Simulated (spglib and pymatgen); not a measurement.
Space group P-1 (No. 2); a = 5.1825 Å, b = 8.7382 Å, c = 8.9703 Å, α = 96.99°, β = 100.25°, γ = 106.34°

```csv
atom,site,symmetry,x,y,z
Na,2i,1,0.4077,0.1866,0.6884
Zn,2i,1,0.2224,0.1132,0.2576
Zn,2i,1,0.6761,0.3824,0.1076
H,2i,1,0.0780,0.5691,0.3786
P,2i,1,0.0927,0.2508,0.9396
P,2i,1,0.1578,0.7542,0.5831
O,2i,1,0.1893,0.7289,0.0491
O,2i,1,0.7256,0.6146,0.1291
O,2i,1,0.0598,0.0893,0.8365
O,2i,1,0.5877,0.0970,0.3458
O,2i,1,0.1331,0.6167,0.6790
O,2i,1,0.2021,0.6847,0.4195
O,2i,1,0.1073,0.1966,0.4431
O,2i,1,0.2754,0.2615,0.1053
```

Problem. Compute the powder pattern for Cu Kα radiation (λ = 1.54184 Å).

Solution. Simulated powder pattern, Cu Kα, λ = 1.54184 Å (kinematic, ideal powder, no thermal factors, no anomalous dispersion; the 30 strongest lines at most, above 1 %, up to 2θ = 90°):

```
2θ (°)  d (Å)  I/Imax (%)                hkl
------  -----  ----------  -----------------
10.19   8.680          40              (001)
16.12   5.500         100              (011)
19.75   4.495          83           (-1 1 1)
21.33   4.165          36           (0 -1 2)
21.55   4.123          42              (020)
23.60   3.770          66  (1 -2 0)+(1 1 -1)
25.79   3.454          13           (-1 1 2)
26.99   3.304          53           (0 -2 2)
29.05   3.074          67           (1 -1 2)
30.55   2.926         9.7              (102)
31.32   2.856          38           (-1 2 2)
32.31   2.771          21           (-1 0 3)
32.33   2.769          30           (0 -3 1)
32.58   2.748          49        (120)+(030)
34.17   2.624          14           (1 1 -3)
34.30   2.614          11           (-1 3 1)
34.48   2.601          13           (0 -2 3)
34.87   2.573          35           (-2 1 1)
35.59   2.522          10              (112)
37.09   2.424          16              (200)
39.35   2.289          14           (-1 3 2)
39.40   2.287          13           (2 -2 1)
42.90   2.108          13           (-2 1 3)
43.60   2.076          10           (-1 1 4)
47.63   1.909         9.6           (2 -3 2)
51.84   1.764          18     (-1 0 5)+(212)
52.68   1.738          14           (1 4 -2)
58.82   1.570          12              (034)
61.94   1.498         9.9  (-3 3 3)+(2 -3 4)
63.44   1.466         9.8           (1 5 -1)
```

Structure: Materials Project mp-24001, relaxed with DFT. Analysis: spglib and pymatgen, 0.01 Å.
